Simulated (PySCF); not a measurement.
The group X on benzene 1,4 is varied. Gas-phase values, no solvent. One relaxed conformer stands for each flexible species; it need not be the lowest. Strings in code marks are SMILES.

Calculation: PBE-D3(BJ)/def2-SVP // B3LYP-D3(BJ)/def2-SVP in PySCF. Delta-SCF ions had no search for a lower state. Excitations are Tamm–Dancoff values on a coarser integration grid. The basis has no diffuse functions, so Rydberg states are missing or too high.

```tsv
species	T1 excitation (TDA) (eV)	vertical ionisation energy (Delta-SCF) (eV)	HOMO (eV)	S1–T1 gap (TDA) (eV)	LUMO (eV)	S1 oscillator strength
X = fluoro (`c1cc(ccc1F)F`)	3.98	8.92	-5.89	1.05	-1.58	0.044
X = ethynyl (`C#Cc1ccc(C#C)cc1`)	2.93	8.08	-5.71	1.45	-2.34	0.000
X = trifluoromethyl (`FC(F)(F)c1ccc(C(F)(F)F)cc1`)	4.06	9.95	-7.15	1.08	-2.36	0.005
X = formyl	2.30	–	-6.03	0.31	-3.54	0.000
X = boryl (`Bc1ccc(B)cc1`)	2.86	–	-6.78	0.80	-3.71	0.033
X = hydroxy (`Oc1ccc(O)cc1` (H–O–C–C torsion 0°, C–C–O–H torsion -180°))	3.36	7.57	-4.68	1.14	-1.02	0.070
```
